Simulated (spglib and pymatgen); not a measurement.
Space group Fd-3m, origin choice 1 (No. 227); a = b = c = 11.5649 Å, α = β = γ = 90.00°

```tsv
atom	site	symmetry	x	y	z
Nb	48f	2.mm	0.0000	0.0000	0.1924
Cr	16d	.-3m	0.6250	0.6250	0.6250
Cr	32e	.3m	0.4215	0.4215	0.4215
C	16c	.-3m	0.1250	0.1250	0.1250
```

Q: Do the factor-group analysis of the Γ-point phonons.

A: Point group m-3m, 28 atoms in the primitive cell, 84 modes. Γ = 2A1g + 2Eg + 3T1g + 5T2g + 4A2u + 4Eu + 9T1u + 5T2u. Acoustic: T1u. IR active: 8T1u. Raman active: 2A1g + 2Eg + 5T2g. Silent: 3T1g + 4A2u + 4Eu + 5T2u. (Labels as in phonopy's character tables, standard setting.)

Q: Can this crystal be polar, piezoelectric or chiral, and how many independent tensor components has it?

A: 
| Quantity | Result |
|---|---|
| Point group | m-3m |
| Centre of inversion | yes |
| Chiral (Sohncke) group | no |
| Spontaneous polarisation | forbidden |
| Dielectric tensor | 1 independent; non-zero ε11, ε22, ε33 |
| Piezoelectric tensor | all zero |
| Elastic tensor | 3 independent; non-zero C11, C12, C13, C22, C23, C33, C44, C55, C66 |

(Cartesian frame: a along x, b in the xy plane; Voigt indices.)

Coordinates from mp-17768 of the Materials Project (computed, not measured). By spglib and pymatgen, symprec 0.01 Å.
